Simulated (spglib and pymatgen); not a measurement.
Space group P6/mmm (No. 191); a = 4.070 Å, b = 4.070 Å, c = 3.862 Å, α = 90.00°, β = 90.00°, γ = 120.00°

```tsv
atom	site	symmetry	x	y	z
Er	1a	6/mmm	0.0000	0.0000	0.0000
Si	2d	-6m2	0.3333	0.6667	0.5000
```

Q: What layers does a cut along (101) meet, and what is the surface unit cell?

A: Surface mesh 4.070 Å × 5.610 Å, angle 111.3°, area 21.28 Å². The stacking repeats (up to a lateral shift) every 2.603 Å. Layers (atoms within 0.1 Å grouped), per mesh:

```tsv
layer	height (Å)	atoms	gap to next (Å)
1	0.00	Si	0.43
2	0.43	Er	0.43
3	0.87	Si	1.74
```

Structure: Materials Project mp-2145, relaxed with DFT. Worked out with spglib and pymatgen to 0.01 Å.
